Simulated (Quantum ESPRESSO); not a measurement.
# Al2Te2, 2 layers, AA' stacking, stepped through the field along the normal, part 2 of 4

What law, if any, do the results for Al2Te2, 2 layers, AA' stacking follow against the field along the normal?

Quantum ESPRESSO 7.5; plane-wave DFT, PBE, GBRV ultrasoft pseudopotentials.

So far. Step 2 (Relaxing cell and ions of the reference):  The last row is no step: it is a fresh SCF in the final cell with a new plane-wave basis, +0 meV from the row before.

### Step 3. Self-consistent run, 0 V/Å

The self-consistent run of this member.

Level of this step: plane-wave DFT, PBE, GBRV ultrasoft pseudopotentials (Quantum ESPRESSO 7.5).

Input file m0.scf.in:

```
&control
  prefix = 'm0.scf'
  outdir = './out'
  pseudo_dir = './pseudo'
  calculation = 'scf'
  tprnfor = .true.
  tefield = .true.
  dipfield = .true.
/
&system
  ibrav = 0
  nat = 8
  ntyp = 2
  ecutwfc = 40
  ecutrho = 200
  occupations = 'smearing'
  smearing = 'fd'
  degauss = 0.002
  edir = 3
  emaxpos = 0.97
  eopreg = 0.04
  eamp = 0.0
  nbnd = 24
/
&electrons
  conv_thr = 1e-09
  mixing_beta = 0.4
  electron_maxstep = 120
  mixing_mode = 'plain'
/
ATOMIC_SPECIES
  Te  127.6000  te_pbe_v1.uspp.F.UPF
  Al  26.9815  al_pbe_v1.uspp.F.UPF
CELL_PARAMETERS angstrom
  4.06084999700000 0.00000000000000 0.00000000000000
  -2.03042499800000 3.51679925800000 0.00000000000000
  0.00000000000000 0.00000000000000 29.59367758200000
ATOMIC_POSITIONS crystal
  Te  0.333333333300 0.666666666700 0.268208668600
  Al  0.000000000000 0.000000000000 0.311890564700
  Al  0.000000000000 0.000000000000 0.397928994300
  Te  0.333333333300 0.666666666700 0.441644291500
  Te  0.000000000000 0.000000000000 0.558355708500
  Al  0.333333333300 0.666666666700 0.602071005700
  Al  0.333333333300 0.666666666700 0.688109435300
  Te  0.000000000000 0.000000000000 0.731791331400
K_POINTS automatic
  6 6 1 0 0 0
```

Run with:

```console
$ OMP_NUM_THREADS=1 mpirun -n 4 pw.x -nk 2 -in m0.scf.in > m0.scf.out
```

What it wrote:

```text
[banner, memory and clock lines left out]
Program PWSCF v.7.5 starts
[citation notice left out]

[...]
bravais-lattice index     =            0
     lattice parameter (alat)  =       7.6739  a.u.
     unit-cell volume          =    2852.0692 (a.u.)^3
     number of atoms/cell      =            8
     number of atomic types    =            2
     number of electrons       =        36.00
     number of Kohn-Sham states=           24
     kinetic-energy cutoff     =      40.0000  Ry
     charge density cutoff     =     200.0000  Ry
     scf convergence threshold =      1.0E-09
     mixing beta               =       0.4000
     number of iterations used =            8  plain     mixing
     Exchange-correlation= SLA  PW   PBE  PBE
                           (   1   4   3   4   0   0   0)

[...]
PseudoPot. # 1 for Te read from file:
     ./pseudo/te_pbe_v1.uspp.F.UPF
     Pseudo is Ultrasoft + core correction, Zval =  6.0
     Generated by new atomic code, or converted to UPF format
     Using radial grid of  891 points,  5 beta functions with:
                l(1) =   0
                l(2) =   0
                l(3) =   1
                l(4) =   1
                l(5) =   2
     Q(r) pseudized with  6 coefficients,  rinner =    1.800   1.800   1.800
                                                       1.800   1.800

     PseudoPot. # 2 for Al read from file:
     ./pseudo/al_pbe_v1.uspp.F.UPF
     Pseudo is Ultrasoft + core correction, Zval =  3.0
     Generated by new atomic code, or converted to UPF format
     Using radial grid of  893 points,  3 beta functions with:
                l(1) =   0
                l(2) =   1
                l(3) =   2
     Q(r) pseudized with  8 coefficients,  rinner =    0.900   0.900   0.900
                                                       0.900   0.900

     atomic species   valence    mass     pseudopotential
     Te                6.00   127.60000     Te( 1.00)
     Al                3.00    26.98150     Al( 1.00)

     No symmetry found

[...]
number of k points=    20  Fermi-Dirac smearing, width (Ry)=  0.0020
[...]
Dense  grid:   136283 G-vectors     FFT dimensions: (  36,  36, 256)

     Smooth grid:    97617 G-vectors     FFT dimensions: (  32,  32, 225)

     Initial potential from superposition of free atoms

     starting charge      35.9893, renormalised to      36.0000

     negative rho (up, down):  1.573E-04 0.000E+00

     Adding external electric field

     Computed dipole along edir(3) :
        Dipole               -0.0000 Ry au,         -0.0000 Debye
        Dipole field         -0.0000 Ry au,

        Potential amp.        0.0000 Ry
        Total length         53.6870 bohr

     Starting wfcs are   32 randomized atomic wfcs

     per-process dynamical memory:    70.0 Mb

     Self-consistent Calculation

     iteration #  1     ecut=    40.00 Ry     beta= 0.40
     Davidson diagonalization with overlap
     ethr =  1.00E-02,  avg # of iterations =  2.4

     Threshold (ethr) on eigenvalues was too large:
     Diagonalizing with lowered threshold

     Davidson diagonalization with overlap
     ethr =  3.19E-04,  avg # of iterations =  2.4

     negative rho (up, down):  1.708E-04 0.000E+00

     Adding external electric field

     Computed dipole along edir(3) :
        Dipole                0.0005 Ry au,          0.0014 Debye
        Dipole field          0.0000 Ry au,

        Potential amp.       -0.0003 Ry
        Total length         53.6870 bohr

     total energy              =    -133.04315072 Ry
     estimated scf accuracy    <       0.12720701 Ry

     iteration #  2     ecut=    40.00 Ry     beta= 0.40
[...]
negative rho (up, down):  1.858E-04 0.000E+00

[...]
Dipole               -0.0017 Ry au,         -0.0042 Debye
[...]
total energy              =    -133.04211303 Ry
     estimated scf accuracy    <       0.03736793 Ry

     iteration #  3     ecut=    40.00 Ry     beta= 0.40
[...]
negative rho (up, down):  1.943E-04 0.000E+00

[...]
Dipole                0.0022 Ry au,          0.0056 Debye
[...]
total energy              =    -133.04336187 Ry
     estimated scf accuracy    <       0.00790602 Ry

     iteration #  4     ecut=    40.00 Ry     beta= 0.40
[...]
c_bands:  2 eigenvalues not converged
     c_bands:  2 eigenvalues not converged
[...]
negative rho (up, down):  1.943E-04 0.000E+00

[...]
Dipole               -0.0010 Ry au,         -0.0026 Debye
[...]
total energy              =    -133.04465785 Ry
     estimated scf accuracy    <       0.00480625 Ry

     iteration #  5     ecut=    40.00 Ry     beta= 0.40
[...]
negative rho (up, down):  1.943E-04 0.000E+00

[...]
Dipole                0.0022 Ry au,          0.0056 Debye
[...]
total energy              =    -133.04511807 Ry
     estimated scf accuracy    <       0.00057413 Ry

     iteration #  6     ecut=    40.00 Ry     beta= 0.40
[...]
negative rho (up, down):  2.086E-04 0.000E+00

[...]
Dipole               -0.0065 Ry au,         -0.0165 Debye
[...]
total energy              =    -133.04521654 Ry
     estimated scf accuracy    <       0.00019581 Ry

[...]
iteration # 12     ecut=    40.00 Ry     beta= 0.40
[...]
negative rho (up, down):  2.089E-04 0.000E+00

[...]
Dipole                0.0000 Ry au,          0.0000 Debye
[...]
total energy              =    -133.04526263 Ry
     estimated scf accuracy    <          5.9E-09 Ry

     iteration # 13     ecut=    40.00 Ry     beta= 0.40
[...]
negative rho (up, down):  2.089E-04 0.000E+00

[...]
Dipole               -0.0000 Ry au,         -0.0000 Debye
[...]
total energy              =    -133.04526263 Ry
     estimated scf accuracy    <          1.0E-08 Ry

     iteration # 14     ecut=    40.00 Ry     beta= 0.40
[...]
negative rho (up, down):  2.089E-04 0.000E+00

[...]
Dipole                0.0000 Ry au,          0.0000 Debye
[...]
total energy              =    -133.04526263 Ry
     estimated scf accuracy    <          1.1E-09 Ry

     iteration # 15     ecut=    40.00 Ry     beta= 0.40
[...]
negative rho (up, down):  2.089E-04 0.000E+00

[...]
Dipole               -0.0000 Ry au,         -0.0000 Debye
[...]
End of self-consistent calculation

          k = 0.0000 0.0000 0.0000 ( 12287 PWs)   bands (ev):

   -11.4906 -11.3506 -11.2936 -11.1928  -5.0568  -4.7891  -3.1097  -2.4499
    -0.4080  -0.4080  -0.3599  -0.3264  -0.3264  -0.2536  -0.2536  -0.1966
    -0.1966   0.4044   2.6723   2.9541   2.9768   3.0847   3.8502   3.8880

          k = 0.0000 0.1925 0.0000 ( 12199 PWs)   bands (ev):

   -11.2679 -11.1325 -11.0801 -10.9852  -4.8858  -4.6882  -2.9931  -2.6621
    -1.9445  -1.8138  -1.7074  -1.4245  -0.8226  -0.7254  -0.6348  -0.5585
    -0.1351   0.3383   2.8112   2.9482   3.4364   3.4684   4.3013   4.3234

[...]
the Fermi energy is     1.0172 ev

!    total energy              =    -133.04526264 Ry
     estimated scf accuracy    <          8.4E-11 Ry
     smearing contrib. (-TS)   =      -0.00000000 Ry
     internal energy E=F+TS    =    -133.04526264 Ry

     The total energy is F=E-TS. E is the sum of the following terms:
     one-electron contribution =    -536.24472162 Ry
     hartree contribution      =     277.59396602 Ry
     xc contribution           =     -74.75782588 Ry
     ewald contribution        =     200.36331884 Ry
     electric field correction =       0.00000000 Ry

     convergence has been achieved in  15 iterations

     negative rho (up, down):  2.089E-04 0.000E+00

     Forces acting on atoms (cartesian axes, Ry/au):

     atom    1 type  1   force =     0.00000000    0.00000001   -0.00370887
     atom    2 type  2   force =    -0.00000000    0.00000000   -0.00222696
     atom    3 type  2   force =    -0.00000000   -0.00000000    0.00089742
     atom    4 type  1   force =    -0.00000001    0.00000001   -0.00048844
     atom    5 type  1   force =     0.00000001   -0.00000000    0.00048807
     atom    6 type  2   force =     0.00000000    0.00000000   -0.00089752
     atom    7 type  2   force =    -0.00000000   -0.00000001    0.00222754
     atom    8 type  1   force =     0.00000001   -0.00000001    0.00370875

     Total force =     0.006286     Total SCF correction =     0.000019

[...]
```

Run time: 33 s. Hardware: 4 MPI ranks of Arm Neoverse V2, shared host; peak memory 0.53 GiB.

This step gave:

| Property | Result |
| --- | --- |
| free energy | -1810.1730 eV |
| Fermi energy | 1.017 eV |
| dipole along the normal | 0 e·Å |
| valence top, on the run's zero | 0.4044 eV |
| conduction bottom, on the run's zero | 1.793 eV |
| gap by band count | 1.389 eV |

### Step 4. Potential by pp.x, 0 V/Å

plot_num = 11 writes the bare and Hartree potential, from which vacuum levels or, in a crystal, the mean potential are read.

Input file m0.pot.in:

```
&inputpp
  prefix = 'm0.scf'
  outdir = './out'
  filplot = 'm0.pot.dat'
  plot_num = 11
/
```

Run with:

```console
$ OMP_NUM_THREADS=1 mpirun -n 4 pp.x -in m0.pot.in > m0.pot.out
```

What it wrote:

```text
[banner, memory and clock lines left out]
Program POST-PROC v.7.5 starts

          URL

     ./out/m0.scf.save/

     IMPORTANT: XC functional enforced from input :
     Exchange-correlation= PBE
                           (   1   4   3   4   0   0   0)
     Any further DFT definition will be discarded
     Please, verify this is what you really want

     negative rho (up, down):  2.089E-04 0.000E+00

     Adding external electric field

     Computed dipole along edir(3) :
        Dipole               -0.0000 Ry au,         -0.0000 Debye
        Dipole field         -0.0000 Ry au,

        Potential amp.        0.0000 Ry
        Total length         53.6870 bohr

     Calling punch_plot, plot_num =  11

     Adding external electric field

     Computed dipole along edir(3) :
        Dipole               -0.0000 Ry au,         -0.0000 Debye
        Dipole field         -0.0000 Ry au,

        Potential amp.        0.0000 Ry
        Total length         53.6870 bohr

     Writing data to file  m0.pot.dat
     Message from routine chdens:
     namelist plot not found or invalid, exiting
```

Elapsed: 0.9 s, on 4 MPI ranks; peak memory 0.1 GiB; 3.3 s of CPU time.

Numbers from this step:

* slope of the potential above: 1.32e-4 eV/Å
* upper vacuum line continued to the top atoms, over the valence top: 5.018 eV
* slope of the potential below: -8.05e-5 eV/Å
* lower vacuum line continued to the bottom atoms, over the valence top: 5.018 eV
* vacuum level at the upper face over the valence top of the mesh: 5.019 eV
* vacuum level at the lower face over the valence top of the mesh: 5.019 eV

The potential energy, planar mean oscillates, so the rows of the table below give means over windows of 2.54 Å about each position, cut where the curve ends. Its maxima inside the range that stand out by 2 % of the span (Å: eV): 7.9: 16.9, 10.5: 2.79, 13.1: 16.9, 14.8: 4.20, 16.5: 16.9, 19.1: 2.79, 21.7: 16.9. Its minima: 7.1: 1.94, 9.0: -6.23, 11.9: -6.26, 14.0: 1.83, 15.6: 1.83, 17.7: -6.26, 20.6: -6.23, 22.5: 1.94.

Electrostatic potential energy of an electron, with the sawtooth; zero at the highest filled level of the SCF mesh. Potential energy, planar mean against z; means over each step:

z (Å), potential energy, planar mean (eV) and a bar from the least value:
```
     1.27        5.0 ######################
     3.81        5.0 ######################
     6.35        4.8 #####################
     8.89        2.7 #############
    11.43       -0.7 #
    13.97        7.4 ##############################
    16.51        5.5 #######################
    19.05       -1.0 
    21.59        5.3 ######################
    24.13        4.8 #####################
    26.67        5.0 ######################
    29.21        5.0 ######################
```

(Continued in part 3 of 4.)

[Logs are printed without paths, hosts, clocks, repeated set-up lines and the standing remarks that a program may print on its own settings, such as how far it seeks lower states.]

[Hosts, paths, dates, database ids (printed as entryN), source tags and the programs' standing remarks are cut or masked in the printed files.]

[Maps of the electrostatic potential energy from the unnamed code leave out the sawtooth potential of an applied field or a dipole correction, so their vacuum need not be flat; planar profiles and work functions include it.]
